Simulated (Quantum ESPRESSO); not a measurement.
# Electric field gradients in Rb$_{2}$NaScCl$_{6}$

```xyz
10
Lattice="0.0000 5.1907 5.1907 5.1907 0.0000 5.1907 5.1907 5.1907 0.0000" Properties=species:S:1:pos:R:3 pbc="T T T"
Rb     7.7860     7.7860     7.7860
Rb     2.5953     2.5953     2.5953
Na     5.1907     5.1907     5.1907
Sc     0.0000     0.0000     0.0000
Cl     2.4855     5.1907     5.1907
Cl     7.8959     5.1907     5.1907
Cl     5.1907     2.4855     5.1907
Cl     5.1907     7.8959     5.1907
Cl     5.1907     5.1907     2.4855
Cl     5.1907     5.1907     7.8959
```
Geometry: a computed entry of the Materials Project; it was not checked against measured cells. It is Rb2NaScCl6 in Fm-3m; whether this form has been observed was not checked. Stability against distortions was not tested. The run has no spin polarisation.

Computed: field gradients by a PBE PAW density (pw.x of a modified build of Quantum ESPRESSO, JTH datasets) with the all-electron reconstruction of Petrilli and co-workers, 30 Ha, k-mesh 4×4×4 through Γ.

```tsv
site	site symmetry	Vzz (a.u.)	η_Q	∣C_Q∣ (MHz)
Rb (atoms 1, 2)	-43m	0	–	0 (⁸⁵Rb)
Na (atom 3)	m-3m	0	–	0 (²³Na)
Sc (atom 4)	m-3m	0	–	0 (⁴⁵Sc)
Cl (atoms 5, 6, 7, 8, 9, 10)	4mm	0.541	0.00	10.4 (³⁵Cl)
```

Quadrupole moments taken as inputs (sizes, barn, from the tables of PySCF and pymatgen): ⁸⁵Rb 0.276, ²³Na 0.104, ⁴⁵Sc 0.22, ³⁵Cl 0.0817.

Convention: |Vzz| is the largest principal value, η_Q = (Vxx − Vyy)/Vzz, |C_Q| = |eQVzz/h|. Cores are frozen. Against all-electron runs on small test molecules, this scheme's |Vzz| missed by −3 to −9 % on Cl.
